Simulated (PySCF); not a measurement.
Gas-phase reaction: 3 C2H6 ⇌ C6H6 + 6 H2

Energies from PySCF (xtb for GFN2), thermal terms from the rigid-rotor harmonic-oscillator model, ideal gas at 1 bar. 'Table' is the NASA 1993 thermochemical table (part measured, part estimated). † marks an energy on the PBE0/def2-TZVP geometry and frequencies; other levels use their own. 6-31G* has spherical d functions here. All species are closed-shell singlets. B3LYP is the form with VWN-RPA correlation. The harmonic model lacks anharmonicity and excited electronic states, which grow with temperature; levels with a mode under 35 cm⁻¹ are left out. Internal rotation in C2H6 is treated as a harmonic vibration of one conformer, which makes the entropy rough.

```
level             ΔH°(298 K), kJ  minus table  ΔG°(1800 K), kJ
----------------  --------------  -----------  ---------------
table                      334.4            -           -435.4
B3LYP/def2-TZVP†           329.6         -4.8           -442.2
GFN2-xTB                   450.4        116.0           -342.7
HF/6-31G*                  434.7        100.3           -342.0
PBE/def2-SVP               362.9         28.5           -407.0
PBE0/def2-SVP†             411.9         77.5           -359.8
LDA/def2-TZVP†             401.5         67.1           -370.2
```
